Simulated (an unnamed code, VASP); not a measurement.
**Cross-check of HfCl2 (2H-HfCl2 monolayer) between VASP and the unnamed code**

Aim: how closely do two programs agree when they are given the same cell, functional and k mesh? Of the first pair: The structure shown is the start of the unnamed-code relaxation below; VASP solves that cell, so the two are compared at the walk's first step.

Main program and level: unnamed code; plane waves, with VASP 6.6.1 beside it; PBE.

## Step 1: The starting structure

The cell holds 3 atoms: 2 Cl and 1 Hf. Cell: a = 3.561 Å, b = 3.561 Å, c = 30.817 Å, α = 90.0°, β = 90.0°, γ = 120.0°. Vacuum lies along c. The height across the vacuum is the one that the program set for its solve, not the one typed.

## Step 2: unnamed code: relaxation, PBE

The unnamed code runs on its default PAW (the set named soft_2) files.

The two programs are compared at the cell with which this relaxation starts, whose forces are those of its first step.

File input.yaml:

```yaml
crystal:
  lattice:
    - [3.5607, 0.0, 0.0]
    - [-1.78035, 3.0836566553, 0.0]
    - [0.0, 0.0, 19.5084534609]
  atoms:
    - { symbol: Cl, position: [0.3333333333, 0.6666666667, 0.4100786367] }
    - { symbol: Hf, position: [0.0, 0.0, 0.5] }
    - { symbol: Cl, position: [0.3333333333, 0.6666666667, 0.5899213633] }
  periodic: [true, true, false]
kpoints:
  mp_grid: { grid: [9, 9, 1] }
hamiltonian:
  xc: pbe
scf:
  occupations: { method: fermi_dirac, width: 0.05 }
relax:
  f_tol: 0.01
  max_steps: 90
  cell: {}
```

Run with:

```bash
dft run input.yaml --threads 4 --pin off --max-ram 8192MiB --backend cpu --events-out ev --progress --plain --runs-dir out
```

Numbers of over 12 decimals in the logs are rounded to 6 here.

Output:

```text
Warning: crystal.periodic: the lattice vector that does not repeat stood 0.000° off the slab's normal, 19.508 Å along it as the deck builds it. The run solves the slab on a vector along the normal, 30.817 Å long, with every atom where it was (on the deck's vector they left 16.00 Å outside them, and the widest stretch free of ions among them is 1.75 Å). A fractional position that the run reports is one of the run's ce [...]
crystal.periodic: the lattice vector that does not repeat stood 0.000° off the slab's normal, 19.508 Å along it as the deck builds it. The run solves the slab on a vector along the normal, 30.817 Å long, with every atom where it was (on the deck's vector they left 16.00 Å outside them, and the widest stretch free of ions among them is 1.75 Å). A fractional position that the run reports is one of the run's cell, which [...]
Engine: dft, x86_64-unknown-linux-gnu
Pseudopotentials: kind: paw
Pseudopotential: Cl, paw, valence charge 7, recommended cutoff 420 eV (normal), Cl.paw
Pseudopotential: Hf, paw, valence charge 26, recommended cutoff 420 eV (normal), Hf.paw
Functional definition: PBE
  parameter kappa = 0.804
  parameter beta = 0.066725
  exchange = pbe_x(kappa = kappa, mu = beta*pi^2/3)
  correlation = pbe_c(beta = beta)
Crystal: 3 atoms, lattice volume = 338.369 Å³
Basis set: ecut = 420 eV, 6529 PW (Γ), exchange–correlation on 48×48×432 points (8 copies of the dense FFT grid, shifted against one another)
Bands: 24, of which v1, the nominal top of the filled ones, is band 20 counted from 1 (19 counted from 0)
Symmetry: 12 space group operations
Space group: P-6m2 (ITA 187), of the structure as read, at distance tolerance 7.0e-5 Å
k-points: 12 of 81 (time reversal used)
Non-local potential: Cl, projectors of the file, l = 0: 2, l = 1: 2, l = 2: 2
Non-local potential: Hf, projectors of the file, l = 0: 3, l = 1: 2, l = 2: 2, l = 3: 3
PAW form: soft (Blöchl's): semilocal exchange-correlation on the pseudo side does not see the compensation charge
PAW one-centre angular grid: Cl, 110 points (default); XC on 64 Gauss nodes
PAW one-centre angular grid: Hf, 590 points (default); XC on 64 Gauss nodes
Initial density: superposition of atomic densities (neutral atoms: chi_scale 0, normalization atom), corrected by the library's trained network
Initial wavefunctions: pseudopotential atomic-orbital guess
Functional: x = pbe(κ = 0.804, μ = 0.219515), c = pbe(β = 0.066725)
SCF iter   1: F=—  HF=-17884.580327 eV  |F-HF|=—  |Δ(HF+E_count)|=         —  Δρ=2.15e-3  dr2=2.20e-2  ethr=1.77e-3  ⟨swp⟩=12.2  Hψ=2069  notcnv=0
preconditioner: auto → Resta (q_TF=auto, 1.911 Å⁻¹)  ε∞=1.8  [insulator: Δε(μ)=1.115 eV  Ē_g=12.397 eV  σ=0.050 eV  W_gap=1.00  n_scr=18 (ndim 8)  ℏωp=11.4 eV  f_vac=0.779  D(μ)=0.00/eV (n_scr^D=0)  ε∞_Penn≈1.8  vacuum switching on, ρ_ref=1.1e-2 e/Å³]
[...]
SCF iter   1: F=—  HF=-17884.901005 eV  |F-HF|=—  |Δ(HF+E_count)|=         —  Δρ=3.44e-3  dr2=5.08e-2  ethr=1.25e-4  ⟨swp⟩=3.1  Hψ=2279  notcnv=0
preconditioner: auto → Resta (q_TF=auto, 1.955 Å⁻¹)  ε∞=1.9  [insulator: Δε(μ)=0.922 eV  Ē_g=12.750 eV  σ=0.050 eV  W_gap=1.00  n_scr=18 (ndim 8)  ℏωp=12.2 eV  f_vac=0.775  D(μ)=0.00/eV (n_scr^D=0)  ε∞_Penn≈1.9  vacuum switching on, ρ_ref=1.2e-2 e/Å³]
SCF iter   2: F=—  HF=-17884.890754 eV  |F-HF|=—  |Δ(HF+E_count)|=   1.03e-2  Δρ=1.46e-3  dr2=7.45e-3  ethr=1.25e-4  ⟨swp⟩=3.0  Hψ=445  notcnv=0
SCF iter   3: F=—  HF=-17884.889580 eV  |F-HF|=—  |Δ(HF+E_count)|=   1.17e-3  Δρ=8.03e-4  dr2=1.11e-3  ethr=1.86e-5  ⟨swp⟩=3.3  Hψ=621  notcnv=0
SCF iter   4: F=—  HF=-17884.889564 eV  |F-HF|=—  |Δ(HF+E_count)|=   1.68e-5  Δρ=2.75e-4  dr2=1.52e-4  ethr=2.78e-6  ⟨swp⟩=2.7  Hψ=549  notcnv=0
SCF iter   5: F=—  HF=-17884.889603 eV  |F-HF|=—  |Δ(HF+E_count)|=   3.98e-5  Δρ=8.48e-5  dr2=1.05e-5  ethr=3.81e-7  ⟨swp⟩=3.1  Hψ=628  notcnv=0
SCF iter   6: F=—  HF=-17884.889607 eV  |F-HF|=—  |Δ(HF+E_count)|=   3.25e-6  Δρ=1.79e-5  dr2=5.60e-7  ethr=2.62e-8  ⟨swp⟩=2.3  Hψ=550  notcnv=0
SCF iter   7: F=-17884.889607 eV  HF=-17884.889607 eV  |F-HF|=7.09e-10  |Δ(HF+E_count)|=   1.88e-7  Δρ=2.79e-6  dr2=1.41e-8  ethr=7.50e-10  ⟨swp⟩=6.9  Hψ=1523  notcnv=0
SCF 3 converged in 7 iterations: F = -17884.889607 eV  dr2 = 1.41e-8
relax step   3: F+E_penalty+E_count = -17884.88960675 eV  Δ(F+E_penalty+E_count) = -3.803e-2 eV  max|allowed force component| = 1.546e-1 eV/Å  Δτ_max = 0.1108 Å  P = +0.369 N/m  Ω = 295.309 Å³  energy of the carried Pulay correction = +7.487e-4 eV  fix = [c, alpha, beta]  reactions: c +0.000 N/m  (7 SCF iters, dr2 threshold 3.00e-7 eV, accepted)
[...]
relax step   4: F+E_penalty+E_count = -17884.89538415 eV  Δ(F+E_penalty+E_count) = -5.777e-3 eV  max|allowed force component| = 1.847e-2 eV/Å  Δτ_max = 0.0282 Å  P = -0.146 N/m  Ω = 299.790 Å³  energy of the carried Pulay correction = +6.660e-4 eV  fix = [c, alpha, beta]  reactions: c -0.000 N/m  (6 SCF iters, dr2 threshold 3.00e-7 eV, accepted)
[...]
relax step   5: F+E_penalty+E_count = -17884.89549400 eV  Δ(F+E_penalty+E_count) = -1.098e-4 eV  max|allowed force component| = 3.107e-3 eV/Å  Δτ_max = 0.0012 Å  P = +0.016 N/m  Ω = 299.186 Å³  energy of the carried Pulay correction = +6.771e-4 eV  fix = [c, alpha, beta]  reactions: c +0.000 N/m  (5 SCF iters, dr2 threshold 2.91e-8 eV, accepted)
[...]
relax step   6: F+E_penalty+E_count = -17884.89482717 eV  Δ(F+E_penalty+E_count) = +6.668e-4 eV  max|allowed force component| = 3.327e-3 eV/Å  Δτ_max = 0.0000 Å  P = +0.015 N/m  Ω = 299.186 Å³  fix = [c, alpha, beta]  reactions: c +0.000 N/m  stress off target by 1.54e-2 N/m on what of the cell is left free  SCF on the basis re-selected at this cell (its energy is not comparable with the rows above)  (7 SCF iters)
basis re-selected at this cell: Δ(F+E_penalty+E_count) = +6.668e-4 eV, ΔP = -0.000 N/m vs the last step (what re-selecting the basis moved, of the pressure what is left beyond the Pulay correction that the steps carried, after the strain that the cell walked since its last selection, with what the two solves' SCF thresholds leave and, on support functions, any second-order correction that the steps lacked; it is no m [...]
SCF converged after 7 iterations
Free energy (F): -17884.894827 eV
Harris-Foulkes:  -17884.894827 eV  (|F-HF|=9.46e-11)
Internal energy: -17884.894823 eV  (E = F + TS)
E sigma→0 (E₀):  -17884.894825 eV
Entropy (-TS):   -0.000005 eV (-0.002 meV/atom)
Fermi energy:    -3.258472 eV
--- Per-component energies (eV) ---
  E_band       = -788.235216
  E_kinetic    = 746.101026
  E_local      = -101834.925001  (includes V_loc(G=0)·N_el)
  E_nonlocal   = -1187.972705
  E_hartree    = 50282.505804
  E_xc         = -513.998792
  E_vxc        = -510.230967  (∫ρ·V_xc dr)
  E_paw        = -8244.339772  (= ΣΔE_a)
  E_vpaw       = 1433.780674  (= ΣTr[D̂ρ^β])
  E_aug_tail   = 0.000177  (compensation charges beyond the density's cutoff)
  E_ewald      = 42867.734439
  E_smearing   = -0.000005  (= −TS)
  E_closure    = -0.000000  (closes the sum)
  Σ components = -17884.894827   (vs F -17884.894827, Δ=0.00e0)
--- Forces (eV/Å), atoms counted from 1 ---
  atom   1  Cl     0.00000000     0.00000000    -0.00332691
  atom   2  Hf    -0.00000000     0.00000000     0.00000000
  atom   3  Cl     0.00000000     0.00000000     0.00332691
  max |Σ_I F_I| component: 4.63e-18 eV/Å
--- 2D stress c σ (N/m, compression-positive) ---
        0.015379       0.000000      -0.000000
        0.000000       0.015379      -0.000000
       -0.000000      -0.000000       0.000000
  P = ½ c Tr σ = 0.0154 N/m
--- Relaxed structure (5 steps of the walk, 5 accepted, 1 SCFs on fresh bases) ---
  F+E_penalty+E_count = -17884.89482717 eV   max|allowed force component| = 3.327e-3 eV/Å   (the final SCF, on the basis selected at the relaxed cell)
  cell:  # Å, volume = 299.1864 Å³
    - [3.348197, -1.1796258554823695e-17, 0]
    - [-1.674099, 2.899624, 0]
    - [0, 0, 30.816907]
  atoms:
    - { symbol: Cl, position: [0.333333, 0.666667, 0.260338] }
    - { symbol: Hf, position: [-4.9343245538177814e-17, -2.467162276908892e-17, 0.316522] }
    - { symbol: Cl, position: [0.333333, 0.666667, 0.372706] }
```

Wall time 8.3 s (4 threads of Intel Xeon 6975P-C (Granite Rapids), shared host); peak memory 0.67 GiB.

## Step 3: VASP: single point, PBE, start cell, pair 1

The same cell, functional, mesh and smearing now go to VASP, with its own data sets.

Lines of VASP's logs that name or quote its potential files are left out.

File INCAR:

```
SYSTEM = HfCl2
PREC = Accurate
ENCUT = 400
EDIFF = 1E-06
NELM = 120
ISMEAR = -1
SIGMA = 0.05
LREAL = .FALSE.
ALGO = Normal
GGA = PE
NBANDS = 18
LASPH = .TRUE.
LORBIT = 11
LWAVE = .FALSE.
LCHARG = .FALSE.
ISIF = 2
LDIPOL = .TRUE.
IDIPOL = 3
DIPOL = 0.5 0.5 0.317
LVHAR = .TRUE.
GGA_COMPAT = .FALSE.
EFERMI = MIDGAP
NELMDL = -8
```

File POSCAR:

```
HfCl2
1.0
    3.5607000000      0.0000000000      0.0000000000
   -1.7803500000      3.0836570000      0.0000000000
    0.0000000000      0.0000000000     30.8169070000
Cl Hf
2 1
Direct
    0.3333332793      0.6666665586      0.2595977591
    0.3333332793      0.6666665586      0.3734460762
    0.0000000000      0.0000000000      0.3165219339
```

File KPOINTS:

```
Automatic mesh
0
Gamma
9 9 1
0 0 0
```

The projector-augmented-wave data sets are Cl and Hf_pv (PBE family, release 64).

Run with:

```bash
mpirun -np 1 vasp_std
```

Output:

```text
[banner, memory and clock lines left out]
running    1 mpi-ranks, on    1 nodes
 distrk:  each k-point on    1 cores,    1 groups
 distr:  one band on    1 cores,    1 groups

 POSCAR found type information on POSCAR ClHf
 POSCAR found :  2 types and       3 ions
 LDA part: xc-table for (Slater+PW92), standard interpolation
 POSCAR, INCAR and KPOINTS ok, starting setup
 FFT: planning ... GRIDC
 FFT: planning ... GRID_SOFT
 FFT: planning ... GRID
 WAVECAR not read
 entering main loop
       N       E                     dE             d eps       ncg     rms          rms(c)
DAV:   1     0.140105818451E+03    0.14011E+03   -0.90199E+03   528   0.783E+02
DAV:   2     0.226808243807E+01   -0.13784E+03   -0.13453E+03   632   0.168E+02
DAV:   3    -0.182046136370E+02   -0.20473E+02   -0.20392E+02   552   0.675E+01
DAV:   4    -0.185923198629E+02   -0.38771E+00   -0.38581E+00   632   0.110E+01
DAV:   5    -0.185987954876E+02   -0.64756E-02   -0.64604E-02   598   0.147E+00
DAV:   6    -0.185989962851E+02   -0.20080E-03   -0.20077E-03   564   0.266E-01
DAV:   7    -0.185990039577E+02   -0.76726E-05   -0.76724E-05   592   0.504E-02
DAV:   8    -0.185990042887E+02   -0.33101E-06   -0.33076E-06   584   0.106E-02    0.331E+01
DAV:   9    -0.179206680136E+02    0.67834E+00   -0.16095E+00   478   0.623E+00    0.221E+01
DAV:  10    -0.178773759686E+02    0.43292E-01   -0.10857E+00   536   0.548E+00    0.264E+00
DAV:  11    -0.178340608133E+02    0.43315E-01   -0.21104E-01   454   0.246E+00    0.935E-01
DAV:  12    -0.178334736518E+02    0.58716E-03   -0.82045E-03   576   0.607E-01    0.325E-01
DAV:  13    -0.178330173062E+02    0.45635E-03   -0.15940E-03   584   0.201E-01    0.267E-01
DAV:  14    -0.178327815498E+02    0.23576E-03   -0.33242E-04   566   0.957E-02    0.465E-02
DAV:  15    -0.178327807986E+02    0.75118E-06   -0.54791E-05   600   0.357E-02    0.198E-02
DAV:  16    -0.178328818997E+02   -0.10110E-03   -0.82859E-05   552   0.383E-02    0.262E-02
DAV:  17    -0.178330560720E+02   -0.17417E-03   -0.40985E-05   542   0.250E-02    0.160E-02
DAV:  18    -0.178331410311E+02   -0.84959E-04   -0.96597E-06   548   0.113E-02    0.702E-03
DAV:  19    -0.178331993217E+02   -0.58291E-04   -0.87511E-07   480   0.316E-03    0.648E-03
DAV:  20    -0.178332315292E+02   -0.32207E-04   -0.17139E-06   472   0.275E-03    0.927E-04
DAV:  21    -0.178332522581E+02   -0.20729E-04   -0.53444E-07   460   0.170E-03    0.106E-03
DAV:  22    -0.178332557616E+02   -0.35035E-05   -0.35592E-07   458   0.105E-03    0.497E-04
DAV:  23    -0.178332614353E+02   -0.56737E-05   -0.30820E-07   396   0.104E-03    0.392E-04
DAV:  24    -0.178332624086E+02   -0.97331E-06   -0.35489E-08   360   0.386E-04
   1 F= -.17833262E+02 E0= -.17833261E+02  d E =-.312238E-05
```

(Continued in part 2 of 2.)

[Lines on the potential files, build, host, timing and source positions are cut from VASP's logs without a mark.]

[Logs are printed without paths, hosts, clocks, repeated set-up lines and the standing remarks that a program may print on its own settings, such as how far it seeks lower states.]

[Hosts, paths, dates, database ids (printed as entryN), source tags and the programs' standing remarks are cut or masked in the printed files.]

[VASP runs that did not converge can be left out without a line of their own.]
